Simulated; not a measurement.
# How BTe (hypothetical, Pm-3m) expands on warming, part 3 of 3

Wanted: α(T), C_P(T) and B(T) of BTe (hypothetical) in the quasi-harmonic approximation. The crystal structure is hypothetical: it was made by swapping elements on a known structure type.

DFT PBEsol, scalar-relativistic, plane waves, PAW.

So far. Step 2 (A first coarse run): The start is under 6.4 GPa at this level and looks like a metal on this mesh. Step 4 (Relaxing to small residual forces and stress): The residual pressure is -0.0017 GPa, small enough for phonons. The relaxed cell has a = 3.187 Å (conventional setting).

**7. Phonons of the refused cell**

The study refused this cell, so its phonons are run alone to see which modes are imaginary.

Input file input.yaml:

```yaml
crystal:
  lattice:
    - [3.1871564825, 0.0, 0.0]
    - [0.0, 3.1871564825, 0.0]
    - [0.0, 0.0, 3.1871564825]
  atoms:
    - { symbol: B, position: [0.0, 0.0, 0.0] }
    - { symbol: Te, position: [0.5, 0.5, 0.5] }
kpoints:
  mp_grid: { grid: [16, 16, 16] }
hamiltonian:
  xc: pbesol
scf:
  occupations: { method: methfessel_paxton, width: 0.2 }
output:
  eigenvalues: true
phonons:
  method: dfpt
  qmesh: [4, 4, 4]
  temperatures: { t_max: 1000, t_step: 50 }
  qpath:
    path:
      - [[0.0, 0.0, 0.0], [0.0, 0.5, 0.0], [0.5, 0.5, 0.0], [0.0, 0.0, 0.0], [0.5, 0.5, 0.5], [0.0, 0.5, 0.0]]
      - [[0.5, 0.5, 0.5], [0.5, 0.5, 0.0]]
    npoints: 10
```

The run is started by

```
dft run input.yaml --threads 4 --pin off --max-ram 8192MiB --backend cpu --events-out ev --progress --plain --runs-dir out
```

Numbers of over 12 decimals in the logs are rounded to 6 here.

Output:

```text
[...]
Crystal: 2 atoms, lattice volume = 32.375 Å³
Basis set: ecut = 420 eV, 619 PW (Γ), exchange–correlation on 48×48×48 points (8 copies of the dense FFT grid, shifted against one another)
Bands: 14, of which v1, the nominal top of the filled ones, is band 10 counted from 1 (9 counted from 0)
Symmetry: 48 space group operations
k-points: 165 of 4096
[...]
SCF iter   1: F=—  HF=-7050.952839 eV  |F-HF|=—  |Δ(HF+E_count)|=         —  Δρ=5.83e-3  dr2=1.94e-2  ethr=1.77e-3  ⟨swp⟩=5.0  Hψ=12443  notcnv=0
[...]
SCF iter   8: F=-7050.947034 eV  HF=-7050.947034 eV  |F-HF|=0.00e0  |Δ(HF+E_count)|=  4.82e-11  S|Δr|=    0.00e0  Δρ=4.07e-8  dr2=9.61e-13  ethr=1.00e-12  ⟨swp⟩=7.7  Hψ=12232  notcnv=0
SCF 1 converged in 8 iterations: F = -7050.947034 eV  dr2 = 9.61e-13
[...]
phonons: the bands overlap, so this run is a metal and interpolates without the dipole-dipole term. If the crystal is really an insulator or semiconductor, its LO-TO splitting is missing
NSCF: frozen V_eff on 165 k-points
WARN: eigensolver did not converge in 14 slots of this pass, the one above among them; of largest residual over every band (k=163): 1 band(s) unlocked (lowest unlocked band 13, counted from 0; max residual 6.41e-5 eV among the unlocked bands, 6.41e-5 eV over every band); of lowest unlocked band (k=36): band 13
[...]
DFPT response loops at q = (0, 0, 0) (fractional): preconditioner auto → Kerker (q_TF=auto, 2.496 Å⁻¹) (partly filled bands, converged f_vac=0.000); β = 1.00, the filter's whole step (`scf.mixing.beta` (0.50) is not read by the response loops under this deck's `scf.mixing.preconditioner`; to damp them name `kerker` or `kerker_dos`, under which they read `scf.mixing.beta`, and type it under 1.00, their step now; both keys bind the ground state too); Broyden in place of MSR1
[...]
SCF converged after 8 iterations
[...]
Free energy (F): -7050.947034 eV
[...]
Internal energy: -7050.944892 eV  (E = F + TS)
E sigma→0 (E₀):  -7050.946498 eV
Entropy (-TS):   -0.002141 eV (-1.071 meV/atom)
Fermi energy:    12.939967 eV
[...]
--- Band table (eV; the first three rows and the last of 165) ---
  k-point 0: bands = [... 6 lower, 10.8847, 11.1170, 11.1170, 11.1170, 17.1904, 17.1904, 20.0294, 20.0294]
  k-point 1: bands = [... 6 lower, 9.9760, 11.1744, 11.1744, 11.7413, 17.2403, 17.5704, 19.8924, 19.8924]
  k-point 2: bands = [... 6 lower, 8.7775, 11.3460, 11.3460, 12.2305, 17.3897, 18.4225, 19.4926, 19.4926]
  k-point 164: bands = [... 6 lower, 8.7934, 8.7934, 8.7934, 9.1785, 10.8281, 10.8281, 10.8281, 28.8974]
--- Phonons (Γ-DFPT): 2 representative perturbations + reference (Σ response iterations 7) ---
  ASR residual: 1.822e-5 → 0.000e0 eV/Å²; symmetrization residual: 1.627e-6 eV/Å²
  ASR residual per site (eV/Å²): 1.06e-5 1.82e-5
  Γ frequencies (cm⁻¹): -163.68 -163.68 -163.68 0.00 0.00 0.00
--- Phonons (arbitrary-q DFPT): 10 irreducible q on the 4×4×4 mesh ---
  q = [0.0000, 0.0000, 0.0000] (star 1, of the zone-centre solve; hermiticity 3.31e-6, symmetrization 3.58e-11): -163.68 -163.68 -163.68 -0.00 0.00 0.00
  q = [0.0000, 0.0000, 0.2500] (star 6, 4 solved perturbations in 4032 linear systems a pass and spin channel, the states on 1296 of 4096 k-point pairs; hermiticity 8.34e-7, symmetrization 3.61e-12): -206.58 -195.59 -195.59 -30.87 -30.87 116.98
[...]
q = [0.0000, 0.2500, -0.5000] (star 12, 6 solved perturbations on 1296 of 4096 k-point pairs; hermiticity 4.09e-7, symmetrization 7.98e-14): -204.29 -149.50 -146.78 -107.34 77.32 134.22
[...]
sum rule: each row above includes the acoustic sum rule's correction from the zone centre's row sums; it moved no ω² by more than (0.52 cm⁻¹)²
  mesh force constants: q→R imaginary residual 2.46e-18; ASR residual 1.822e-5 → 0.000e0 eV/Å²; symmetrization residual 1.554e-15 eV/Å²
  interpolated dispersion: 62 rows × 6 modes
  density of states and harmonic sums: on the 20×20×20 q-mesh, interpolated from the force constants of a 4×4×4 supercell (no non-analytic term)
  largest difference from the sums on the solved wave vectors: F 2.75e-2 eV, S 3.05e-5 and C_V 7.15e-6 eV/K
  zero-point energy: 0.015499 eV/cell   skipped modes (ω ≤ 0): 981, of them read as no rigid motion or as one in doubt: 978 (3.464e0 modes/cell left out, lowest -257.32 cm⁻¹)   left out of the sums: 5.77e-1 of the cell's modes: C_V's classical limit lies that fraction below 3 k_B per atom; for a crystal, a wire or a layer, F and S can be off by more, and a phonons.interpolated_qmesh denser along its periods is the remedy for the sampling
```

It took 5.2 min on 4 threads of Arm Neoverse V2, shared host; peak memory 2.6 GiB; 20 min of CPU time.

This step gave:

| Quantity | Value |
| --- | --- |
| Γ frequencies | -163.7, -163.7, -163.7, 0, 0, 0 cm⁻¹ (negative: imaginary) |
| lowest frequency on the path | -254.9 cm⁻¹ |
| point group | m-3m |
| highest frequency | 164.3 cm⁻¹ |

No LO-TO term. Phonon branches along the path, in cm⁻¹:

```
    point  branch 1  branch 2  branch 3  branch 4  branch 5  branch 6
        Γ      -164      -164      -164         0         0         0
  halfway      -207      -196      -196       -31       -31       117
        X      -102      -102       -79       -79       140       148
  halfway      -204      -150      -147      -107        77       134
        M      -239      -203      -203      -125       133       133
  halfway      -212      -173      -104       -61        96       117
        Γ      -164      -164      -164         0         0         0
  halfway      -174      -140      -140       -19        92        92
        R       122       122       122       160       160       160
  halfway      -255      -141        73        89       109       129
        X      -102      -102       -79       -79       140       148
jump to R       122       122       122       160       160       160
  halfway      -133       -29        32        32       127       127
        M      -239      -203      -203      -125       133       133
```

The phonon branches as a text plot (rows in cm⁻¹):

```
    155 |     ***                           *******      **
    137 |    *  *********                       ** ******* *  ***
    120 |   *         *  **  **            *********      ****
    103 |      *    **    **** *     **  ** *    ****  *    *
     85 |         *        **       *  **  *       **      *
     68 |  *       *          * *      *   *        ***     *
     50 | *                    *     **  **       *
     33 |                        * *                 *       *
     15 |*                      *   *            *
     -2 |*                       ***
    -19 | **                    **      *             *
    -37 |   ***               **                      *      *
    -54 |                    *
    -72 |      ***         **                          ***  *
    -89 |        **        **            **             *
   -107 |       ** **     *  *              *      *   * *    **
   -124 |      *  ** ******                             *    *  *
   -142 |     *                         *           * *       *
   -159 |*        * *         *   *    *          *  *
   -176 |**  **    ***   ***** *** * ** *              *       *
   -194 | ****       ** **    ***   ***    *                    *
   -211 |  **       *  *   ****          **                   *
   -229 |            **  **                        *  *        **
   -246 |              **                           **
         Γ      X      M          Γ            R        X|R     M
```

Tetrahedra on 20 20 20, mean over bins of 5 cm⁻¹. Phonon density of states against wavenumber; read off at these points:

```
wavenumber (cm⁻¹)  phonon density of states (1/cm⁻¹/cell)
             -258                                  2.1e-4
             -242                                   0.007
             -228                                  0.0128
             -212                                  0.0132
             -202                                  0.0265
             -198                                   0.022
             -188                                  0.0200
             -172                                  0.0181
             -158                                  0.0176
             -142                                  0.0175
             -128                                  0.0130
             -112                                  0.0156
             -102                                  0.0188
              -98                                  0.0178
              -82                                  0.0107
              -68                                  0.0106
              -52                                  0.0108
              -42                                 0.00921
              -28                                  0.0101
              -12                                 0.00687
                2                                 0.00573
               18                                 0.00573
               32                                 0.00669
               48                                 0.00917
               62                                  0.0131
               78                                  0.0153
               92                                  0.0192
              102                                  0.0179
              118                                  0.0355
              128                                  0.0550
              132                                  0.0396
              148                                 0.00747
              162                                  7.7e-4
```

No LO-TO term. The modes at Γ (shares of kinetic energy by element, %) (negative means imaginary):

```
mode  frequency (cm⁻¹)  symmetry  B %  Te %
   1            -163.7       T1u   92     8
   2            -163.7       T1u   92     8
   3            -163.7       T1u   92     8
   4               0.0       T1u    8    92
   5               0.0       T1u    8    92
   6               0.0       T1u    8    92
```

Displacements in mode 3 (-163.7 cm⁻¹), the largest set to 1:
```
B1   0.00  0.10  1.00
Te2  0.00 -0.01 -0.08
```

Lowest modes at the softest wavevector of the mesh; phase exp(i q.(R + tau)). The modes at q = (0.500, 0.250, 0.250) (shares of kinetic energy by element, %) (negative means imaginary):

```
mode  frequency (cm⁻¹)  B %  Te %
   1            -254.9   98     2
   2            -141.4   59    41
   3              72.7    0   100
   4              88.9   41    59
   5             108.6  100     0
   6             128.8    2    98
```

Displacements in mode 1 (-254.9 cm⁻¹), the largest set to 1, in the home cell:
```
B1   0.00  1.00  1.00
Te2 -0.06  0.00  0.00
```

Displacements in mode 6 (128.8 cm⁻¹), the largest set to 1, in the home cell:
```
B1   0.00 -0.38 -0.38
Te2 -1.00  0.00  0.00
```

The modes has structure finer than the step of the table below, so its rows give means over 10 cm⁻¹, whole bins alone (the curve runs from -266 to 179 cm⁻¹). Peaks (cm⁻¹: height): B -235.4: 0.0146, -221.3: 0.0160, -198.9: 0.0251, -170.9: 0.0207, -148.5: 0.0179, -98.1: 0.0111, 112.0: 0.0077; Te -98.1: 0.0105, 67.2: 0.0151, 89.6: 0.0199, 126.0: 0.0446.

Phonopy on the run's constants, 17x17x17 mesh, Gaussian sigma 3.2 cm⁻¹. The modes by wavenumber; means over each step; values in 1/cm⁻¹/cell:

```
wavenumber (cm⁻¹)        B       Te
             -260   7.5e-4   1.8e-5
             -250  0.00390   8.6e-5
             -240   0.0114   2.0e-4
             -230   0.0118   2.3e-4
             -220   0.0142   4.8e-4
             -210   0.0130  0.00114
             -200   0.0233  0.00206
             -190   0.0192  0.00210
             -180   0.0148  0.00202
             -170   0.0187  0.00262
             -160   0.0139  0.00208
             -150   0.0159  0.00422
             -140   0.0110  0.00292
             -130   0.0110  0.00409
             -120  0.00913  0.00628
             -110  0.00731  0.00815
             -100  0.00972  0.00973
              -90  0.00653  0.00695
              -80  0.00350  0.00590
              -70  0.00478  0.00731
              -60  0.00429  0.00681
              -50  0.00350  0.00738
              -40  0.00250  0.00644
              -30  0.00300  0.00877
              -20  0.00156  0.00661
              -10  0.00124  0.00389
                0   5.5e-4  0.00183
               10   8.3e-4  0.00197
               20  0.00121  0.00314
               30  0.00162  0.00607
               40  0.00162  0.00566
               50  0.00245  0.00606
               60  0.00464  0.00955
               70  0.00559   0.0130
               80  0.00277  0.00790
               90  0.00508   0.0170
              100  0.00397   0.0117
              110  0.00674   0.0216
              120  0.00583   0.0339
              130  0.00609   0.0372
              140  0.00465   0.0108
              150  0.00376  0.00317
              160  0.00247   9.4e-4
              170   1.5e-4   6.4e-5
```

The lowest solved frequency is -255 cm⁻¹, so the cell is unstable here and gives no valid free energy.

**8. Summary of results**

```json
{"lowest frequency at the solved wavevectors": "-255 cm⁻¹"}
```

**Reading.** With imaginary harmonic modes at the relaxed cell the quasi-harmonic free energy is undefined, so no expansion is obtained for this phase at this level. The softest solved mode is 255i cm⁻¹ at q = (0.25, 0.25, -0.5), and 9 of 10 solved wavevectors carry a mode beyond 8i cm⁻¹. In a metal soft modes also hang on the k-mesh and the smearing, which were not converged here. The program warned that a few bands missed the eigensolver's threshold in at least one of the runs. The PAW files were made for PBE and are used here under another functional, for which the program regenerates the frozen cores.

[Logs are printed without paths, hosts, clocks, repeated set-up lines and the standing remarks that a program may print on its own settings, such as how far it seeks lower states.]

[Hosts, paths, dates, database ids (printed as entryN), source tags and the programs' standing remarks are cut or masked in the printed files.]

[A step with changed settings may run another functional than the one named; its input shows which.]

[Pressures of single members of a volume series are the stress at the run's cutoff; with an incomplete basis they can lie off −dE/dV of the same runs, and they are not shown converged.]
